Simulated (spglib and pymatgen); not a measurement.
# Sr2AlGa3 structure problem

Data:

```cif
data_AlGa3Sr2
_chemical_formula_sum 'Sr2 Al1 Ga3'
_space_group_name_H-M_alt 'P 1'
_space_group_IT_number 1
_cell_length_a 4.33890
_cell_length_b 4.33890
_cell_length_c 9.66877
_cell_angle_alpha 90.000
_cell_angle_beta 90.000
_cell_angle_gamma 120.000
loop_
_space_group_symop_operation_xyz
  'x, y, z'
loop_
_atom_site_label
_atom_site_type_symbol
_atom_site_fract_x
_atom_site_fract_y
_atom_site_fract_z
_atom_site_occupancy
Sr1 Sr 0.66667 0.33333 0.75227 1
Sr2 Sr 0.66667 0.33333 0.24773 1
Al1 Al 0.00000 0.00000 0.50000 1
Ga1 Ga 0.00000 0.00000 0.00000 1
Ga2 Ga 0.33333 0.66667 0.50000 1
Ga3 Ga 0.33333 0.66667 0.00000 1
```

Reduce this cell to its standard setting and name the space group.

Hexagonal, point group -6m2, Pearson symbol hP6; the primitive cell holds 6 atoms. Sites, in one of the equivalent choices of origin:

Space group P-6m2 (No. 187); a = 4.339 Å, b = 4.339 Å, c = 9.669 Å, α = 90.00°, β = 90.00°, γ = 120.00°

```csv
atom,site,symmetry,x,y,z
Sr,2i,3m.,0.6667,0.3333,0.2477
Al,1b,-6m2,0.0000,0.0000,0.5000
Ga,1a,-6m2,0.0000,0.0000,0.0000
Ga,1d,-6m2,0.3333,0.6667,0.5000
Ga,1c,-6m2,0.3333,0.6667,0.0000
```

Structure: Materials Project mp-1218855, relaxed with DFT. By spglib and pymatgen, symprec 0.01 Å.
